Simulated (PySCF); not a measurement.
Gas-phase reaction: 2 (CH3)3SiH + 2 CH = 2 ethylsilane + C4H6 (butadiene)

Method: PySCF energies plus ideal-gas RRHO corrections (1 bar). † marks an energy on the PBE0/def2-TZVP geometry and frequencies; other levels use their own. 6-31G* has spherical d functions here. Open shells (unrestricted): CH (multiplicity 2); the rest are closed-shell singlets. Spin-orbit splitting is ignored; it lowers the true energy and changes the entropy of CH. B3LYP is the form with VWN-RPA correlation. Warning, spin contamination: CH (PBE/def2-TZVP†, PBE0/def2-TZVP, ωB97M-V/def2-TZVP†).

PBE0/def2-TZVP gives ΔH°(298 K) = -876 kJ.

Question: What do B3LYP/6-31G*, PBE/def2-TZVP†, ωB97M-V/def2-TZVP† give?

Answer: B3LYP/6-31G*: -887 kJ; PBE/def2-TZVP†: -911 kJ; ωB97M-V/def2-TZVP†: -844 kJ. For scale, ΔH°(298 K) is -876 kJ at this level, -844 kJ at ωB97M-V/def2-TZVP†, and runs from -1272 to -844 kJ over the 13 levels computed († marks an energy on the PBE0/def2-TZVP geometry).
